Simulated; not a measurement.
**Unnamed-code run on SrTl (P1, 2 atoms in the cell): self-consistent single point**

Level of theory: PBEsol, default PAW files made with PBE (plane waves; the unnamed code).

The input file:

Input for the unnamed code:
```yaml
# SrTl
crystal:
  lattice:
    - [4.038000, 0.000000, 0.000000]
    - [0.000000, 4.038000, 0.000000]
    - [0.000000, 0.000000, 4.038000]
  atoms:
    - { symbol: Sr, position: [0.001232, -0.013287, -0.005467] }
    - { symbol: Tl, position: [0.498768, 0.513287, 0.505467] }
basis:
  ecutwfc: 30.9 Ry
kpoints:
  mp_grid: { grid: [6, 6, 6] }
hamiltonian:
  xc: pbesol
  pseudopotentials: { kind: paw }
scf:
  occupations: { method: fermi_dirac, width: 0.0037 Ry }
output:
  forces: true
  eigenvalues: true
  stress: true
```

Log, with long lists cut:

```
WARN dft: RAYON_NUM_THREADS=1 ignored (pool sized by the plan → 1); use --threads N
Pseudopotentials: kind: paw
Pseudopotential: Sr, paw, valence charge 10
Pseudopotential: Tl, paw, valence charge 13
Crystal: 2 atoms, lattice volume = 65.841 Å³
Basis set: ecut = 420.4159175005146 eV, 1309 PW (Γ), exchange–correlation on 60×60×60 points (8 copies of the dense FFT grid, shifted against one another)
Bands: 16, of which v1, the nominal top of the filled ones, is band 12 counted from 1 (11 counted from 0)
Symmetry: 1 space group operations
Space group: P1 (ITA 1), of the structure as read, at distance tolerance 4.0e-5 Å
k-points: 112 of 216 (time reversal used)
PAW frozen core: Sr, regenerated for the run's functional, and the local potential with it
PAW frozen core: Tl, regenerated for the run's functional, and the local potential with it
Initial density: superposition of atomic densities (neutral atoms: chi_scale 0, normalization atom), corrected by the library's trained network
Initial wavefunctions: pseudopotential atomic-orbital guess
Eigensolver: davidson
Functional: x = pbesol(κ = 0.804, μ = 0.12345679012345678), c = pbesol(β = 0.046)
SCF iter   1: F=—  HF=-14788.833307 eV  |F-HF|=—  |Δ(HF+E_count)|=         —  Δρ=2.06e-3  dr2=2.59e-3  ethr=1.77e-3  ⟨swp⟩=9.3  Hψ=11654  notcnv=0
all-band conjugate gradients solve this SCF's bands
preconditioner: auto → Kerker (q_TF=auto, 2.290 Å⁻¹)
SCF iter   2: F=—  HF=-14788.833836 eV  |F-HF|=—  |Δ(HF+E_count)|=   5.29e-4  Δρ=1.09e-3  dr2=8.69e-4  ethr=1.12e-5  ⟨swp⟩=2.8  Hψ=4106  notcnv=0
SCF iter   3: F=—  HF=-14788.833558 eV  |F-HF|=—  |Δ(HF+E_count)|=   2.78e-4  Δρ=2.32e-4  dr2=6.24e-5  ethr=3.78e-6  ⟨swp⟩=2.0  Hψ=2890  notcnv=0
SCF iter   4: F=—  HF=-14788.833543 eV  |F-HF|=—  |Δ(HF+E_count)|=   1.48e-5  Δρ=8.02e-5  dr2=3.56e-6  ethr=2.71e-7  ⟨swp⟩=2.0  Hψ=3004  notcnv=0
SCF iter   5: F=—  HF=-14788.833543 eV  |F-HF|=—  |Δ(HF+E_count)|=   1.87e-7  Δρ=2.36e-5  dr2=2.62e-7  ethr=1.55e-8  ⟨swp⟩=2.0  Hψ=2657  notcnv=0
SCF iter   6: F=-14788.833543 eV  HF=-14788.833543 eV  |F-HF|=7.73e-10  |Δ(HF+E_count)|=   1.43e-7  Δρ=5.98e-6  dr2=1.87e-8  ethr=4.35e-10  ⟨swp⟩=7.2  Hψ=8882  notcnv=0
SCF 1 converged in 6 iterations: F = -14788.833543 eV  dr2 = 1.87e-8
SCF converged after 6 iterations
Free energy (F): -14788.833543 eV
Harris-Foulkes:  -14788.833543 eV  (|F-HF|=7.73e-10)
Internal energy: -14788.824350 eV  (E = F + TS)
E sigma→0 (E₀):  -14788.828947 eV
Entropy (-TS):   -0.009193 eV (-4.597 meV/atom)
Fermi energy:    8.930450 eV
--- Per-component energies (eV) ---
  E_band       = -103.652834
  E_kinetic    = 578.798159
  E_local      = -1606.066140  (includes V_loc(G=0)·N_el)
  E_nonlocal   = 522.057430
  E_hartree    = 510.689000
  E_xc         = -399.928206
  E_vxc        = -303.248809  (∫ρ·V_xc dr)
  E_paw        = -12662.731656  (= ΣΔE_a)
  E_vpaw       = -316.574863  (= ΣTr[D̂ρ^β])
  E_aug_tail   = 0.000033  (compensation charges beyond the density's cutoff)
  E_ewald      = -1731.815583
  E_core_change = 0.172612  (= ΣΔE_core)
  E_smearing   = -0.009193  (= −TS)
  E_closure    = -0.000000  (closes the sum)
  Σ components = -14788.833543   (vs F -14788.833543, Δ=0.00e0)
--- Forces (eV/Å), atoms counted from 1 ---
  atom   1  Sr    -0.01898145     0.19973982     0.08389138
  atom   2  Tl     0.01898474    -0.19976970    -0.08390147
  max |Σ_I F_I| component: 2.99e-5 eV/Å
--- Stress (GPa, compression-positive) ---
       -0.192699      -0.018929      -0.007946
       -0.018929      -0.228378       0.083670
       -0.007946       0.083670      -0.198915
  P = ⅓ Tr σ = -0.2067 GPa (-2.067 kbar)
  The stress holds the Pulay correction. Without it, at fixed plane waves, as pw.x and ABINIT print it: P = -0.2269 GPa
--- Band table (eV; the first three rows and the last of 112) ---
  k-point 0: bands = ["-26.8565", "-8.8286", "-8.8278", "-8.8263", "-2.5699", "-2.5676", "-2.4529", "-2.4493", "-2.4491", "0.9718", "10.0274", "10.0718", "11.7039", "11.7141", "11.7846", "13.2041"]
  k-point 1: bands = ["-26.8537", "-8.8871", "-8.8246", "-8.8235", "-2.5644", "-2.5297", "-2.4582", "-2.4552", "-2.4473", "1.2462", "8.9116", "10.1263", "11.2849", "11.3414", "11.5550", "13.9163"]
  k-point 2: bands = ["-26.8481", "-9.0023", "-8.8179", "-8.8167", "-2.5563", "-2.4688", "-2.4672", "-2.4511", "-2.4437", "1.9555", "6.8868", "10.3197", "10.6963", "10.7493", "12.8660", "13.9241"]
  k-point 111: bands = ["-26.8242", "-8.9939", "-8.9932", "-8.9912", "-2.5073", "-2.5051", "-2.5050", "-2.3193", "-2.3182", "4.1494", "7.4151", "7.4176", "7.4336", "13.1343", "13.1373", "13.1571"]
```

The run converged in 6 iterations.

The starting cell comes from a database of published, mostly measured structures (it also holds non-ambient and calculated ones), without a prior relaxation at this level. Its atoms were displaced at random from the sites of space group no. 221. Spin-orbit coupling is off. The unnamed code's pressure includes its estimate of the finite-basis (Pulay) stress.
